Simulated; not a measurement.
Dissociation curve of CH, doublet.

- ROHF/aug-cc-pVTZ
- UHF/aug-cc-pVTZ
- UMP2 = MP2 on UHF/aug-cc-pVTZ, frozen core
- UCCSD = CCSD on UHF/aug-cc-pVTZ, frozen core
- UCCSD(T) = unnamed code with CCSD(T) on UHF/aug-cc-pVTZ, frozen core
- CASSCF(5,5)/aug-cc-pVTZ
- MRCISD+Q = FIC MRCISD+Q on CASSCF(5,5)/aug-cc-pVTZ, frozen core
- NEVPT2 = unnamed code with SC NEVPT2 on CASSCF(5,5)/aug-cc-pVTZ, frozen core
- NEVPT4(SD) = FIC NEVPT4(SD) on CASSCF(5,5)/aug-cc-pVTZ, frozen core run with an electronic-structure code
- UCCSDT = CCSDT on UHF/aug-cc-pVTZ, frozen core
- UCCSDT(Q) = unnamed code with CCSDT(Q) on UHF/aug-cc-pVTZ, frozen core
- UKS-BLYP = unnamed code with unrestricted BLYP/aug-cc-pVTZ
- UKS-PBE = unrestricted PBE/aug-cc-pVTZ
- FCI = full CI/aug-cc-pVTZ, frozen core run with an electronic-structure code

All curves are set to zero at 1.11 Å and compared with full CI in the same basis at 1.11, 1.15, 1.20, 1.28, 1.35, 1.44, 1.56, 1.71, 1.89, 2.10, 2.38, 2.70, 3.09, 3.67 Å.

Task: Order the methods by the spread of their error (largest minus smallest) over these points.

Result: UCCSDT(Q) has the smallest spread and ROHF the largest. In order (kJ/mol): UCCSDT(Q) 0.42, UCCSDT 0.92, MRCISD+Q 3.08, NEVPT4(SD) 5.23, UCCSD(T) 10.15, NEVPT2 14.78, UCCSD 18.33, UKS-PBE 21.15, UKS-BLYP 22.27, CASSCF(5,5) 43.67, UMP2 71.08, UHF 130.69, ROHF 154.22.

Errors against full CI at some of the points (kJ/mol):

```csv
method,1.35 Å,1.71 Å,2.10 Å,2.70 Å,3.67 Å
UCCSDT(Q),0.0,0.0,-0.1,0.1,0.1
UCCSDT,0.1,0.3,0.7,0.9,0.0
MRCISD+Q,0.4,0.4,-0.2,-1.7,-2.6
NEVPT4(SD),-0.2,-0.9,-2.0,-4.0,-5.2
UCCSD(T),-0.2,1.5,7.7,5.0,-1.2
NEVPT2,-2.4,-5.2,-7.9,-12.3,-14.8
UCCSD,1.3,6.6,13.4,2.4,-4.9
UKS-PBE,-7.1,-8.0,7.5,10.7,9.1
UKS-BLYP,-6.5,-10.1,0.7,8.4,12.0
"CASSCF(5,5)",-6.1,-16.2,-27.0,-38.8,-43.7
UMP2,7.8,43.5,22.2,-17.2,-27.6
UHF,18.0,29.4,-29.0,-82.8,-96.7
ROHF,15.0,49.1,104.6,130.7,115.5
```

The unrestricted determinant behind UHF, UMP2, UCCSD, UCCSD(T), UCCSDT, UCCSDT(Q) is spin-contaminated at 0.77 to 3.67 Å (<S²> up to 1.8, against 0.75 for a pure doublet). The unrestricted determinant behind UKS-BLYP is spin-contaminated at 0.77, 2.10 to 3.67 Å (<S²> up to 1.7, against 0.75 for a pure doublet). The unrestricted determinant behind UKS-PBE is spin-contaminated at 0.77 to 1.11, 2.10 to 3.67 Å (<S²> up to 1.7, against 0.75 for a pure doublet).
